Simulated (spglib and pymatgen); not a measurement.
# CaIrO$_{3}$ in Pnma

Space group Pnma (No. 62); a = 5.645 Å, b = 7.646 Å, c = 5.298 Å, α = β = γ = 90.00°

| atom | site | symmetry | x | y | z |
|---|---|---|---|---|---|
| Ca | 4c | .m. | 0.0649 | 0.7500 | 0.0194 |
| Ir | 4b | -1 | 0.0000 | 0.0000 | 0.5000 |
| O | 8d | 1 | 0.1954 | 0.0527 | 0.8101 |
| O | 4c | .m. | 0.0419 | 0.2500 | 0.3928 |

In the conventional cell, repeated periodically, the Ir atom at (0.0000, 0.0000, 0.5000) of the first cell is removed; no atom relaxes.

Question: Which space group has the crystal after this change?

Answer: Triclinic, point group -1 (order 2, from 8), Pearson symbol aP19. Sites in one of the equivalent settings:

Space group P-1 (No. 2); a = 5.2983 Å, b = 5.6450 Å, c = 7.6463 Å, α = β = γ = 90.00°

```
atom  site  symmetry       x       y       z
----  ----  --------  ------  ------  ------
Ca      2i         1  0.0194  0.0649  0.7500
Ca      2i         1  0.5194  0.4350  0.2500
Ir      1c        -1  0.0000  0.5000  0.0000
Ir      1g        -1  0.0000  0.5000  0.5000
Ir      1f        -1  0.5000  0.0000  0.5000
O       2i         1  0.8100  0.1954  0.4473
O       2i         1  0.3100  0.3046  0.5527
O       2i         1  0.6899  0.6954  0.0527
O       2i         1  0.8101  0.1954  0.0527
O       2i         1  0.1072  0.5419  0.2500
O       2i         1  0.3928  0.0419  0.2500
```

Coordinates from mp-555735 of the Materials Project (computed, not measured). Analysis: spglib and pymatgen, 0.01 Å.
